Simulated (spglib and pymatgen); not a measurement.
A powder of CdHClO is hexagonal.

Simulated powder pattern, Fe Kα, λ = 1.93735 Å (kinematic, ideal powder, no thermal factors, no anomalous dispersion; the 18 strongest lines at most, above 1 %, up to 2θ = 90°):

```json
[
 {"2θ (°)": "21.43", "I/Imax (%)": "91"},
 {"2θ (°)": "34.85", "I/Imax (%)": "23"},
 {"2θ (°)": "36.55", "I/Imax (%)": "98"},
 {"2θ (°)": "41.28", "I/Imax (%)": "25"},
 {"2θ (°)": "43.66", "I/Imax (%)": "13"},
 {"2θ (°)": "48.31", "I/Imax (%)": "100"},
 {"2θ (°)": "57.04", "I/Imax (%)": "11"},
 {"2θ (°)": "62.49", "I/Imax (%)": "38"},
 {"2θ (°)": "66.88", "I/Imax (%)": "26"},
 {"2θ (°)": "67.14", "I/Imax (%)": "19"},
 {"2θ (°)": "67.81", "I/Imax (%)": "6.6"},
 {"2θ (°)": "73.59", "I/Imax (%)": "3.0"},
 {"2θ (°)": "74.62", "I/Imax (%)": "13"},
 {"2θ (°)": "77.68", "I/Imax (%)": "3.9"},
 {"2θ (°)": "78.56", "I/Imax (%)": "11"},
 {"2θ (°)": "79.32", "I/Imax (%)": "14"},
 {"2θ (°)": "82.71", "I/Imax (%)": "21"},
 {"2θ (°)": "89.66", "I/Imax (%)": "3.2"}
]
```

Question: What lattice and cell parameters give these lines?

Answer: Centring P, a = b = 3.735 Å, c = 10.420 Å, α = β = 90.00°, γ = 120.00°. Lines: 21.43° (0002), 34.85° (1 0 -1 0), 36.55° (1 0 -1 1), 41.28° (1 0 -1 2), 43.66° (0004), 48.31° (1 0 -1 3), 57.04° (1 0 -1 4), 62.49° (1 1 -2 0), 66.88° (1 1 -2 2), 67.14° (1 0 -1 5), 67.81° (0006), 73.59° (2 0 -2 0), 74.62° (2 0 -2 1), 77.68° (2 0 -2 2), 78.56° (1 0 -1 6), 79.32° (1 1 -2 4), 82.71° (2 0 -2 3), 89.66° (2 0 -2 4). The structure behind the pattern has space group P6₃mc (No. 186); the lines alone need not fix it.

The structure is the DFT-relaxed one (GGA, GGA+U or r2SCAN) of Materials Project entry mp-644222. (spglib and pymatgen; tolerance 0.01 Å.)
